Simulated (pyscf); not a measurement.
HO–SiH₂–O–SiH₃ + H• -> •H₂Si–O–SiH₃ + H₂O, a substitution at O (doublet surface; O–Si broken, H–O formed). Optimised with ωB97X-D3(BJ)/def2-SVP in PySCF. Energies in kcal/mol from the separated reactants.

Small-basis levels: PySCF, no dispersion term, spherical d functions. AM1 to PM7: differences of heats of formation from MOPAC, which are fitted to 298 K values and so differ in kind from electronic energies by zero-point and thermal terms. GFN2-xTB: tblite. Open shells are spin-unrestricted. 

```json
[
 {"level": "HF/3-21G", "barrier": "49.5", "reaction energy": "+19.8"},
 {"level": "SVWN5/6-31G*", "barrier": "(withheld)", "reaction energy": "+13.1"},
 {"level": "PBE/6-31G*", "barrier": "23.0", "reaction energy": "+10.9"},
 {"level": "M06-2X/6-31G*", "barrier": "34.3", "reaction energy": "+14.4"},
 {"level": "B3LYP/6-311+G**", "barrier": "(withheld)", "reaction energy": "+1.3"},
 {"level": "GFN2-xTB", "barrier": "47.9", "reaction energy": "+30.9"},
 {"level": "PM3", "barrier": "29.5", "reaction energy": "-2.6"},
 {"level": "ωB97M-D3(BJ)/def2-TZVP", "barrier": "(withheld)", "reaction energy": "+12.6"}
]
```

**Question.** Some entries are withheld; supply them.

**Answer.** 
- SVWN5/6-31G*, barrier: 16.5
- B3LYP/6-311+G**, barrier: 26.4
- ωB97M-D3(BJ)/def2-TZVP, barrier: 32.4

Against the last row the barrier runs from -15.8 (SVWN5/6-31G*) to +17.1 kcal/mol (HF/3-21G). ωB97M-D3(BJ)/def2-TZVP has limits of its own. On the product side the descent ends in a complex, 4.9 kcal/mol under the separated species and 23.6 kcal/mol under the saddle at ωB97X-D3(BJ)/def2-TZVP. At the saddle there is also a short H–Si contact that neither side keeps. The same reactants have a lower exit, to •O–SiH₂–O–SiH₃ + H₂ (barrier +19.4 kcal/mol at ωB97M-D3(BJ)/def2-TZVP, against +32.4 kcal/mol here). One saddle was located; it need not be the lowest between these sides. The angle at the attacked O is 48° (front-side attack).
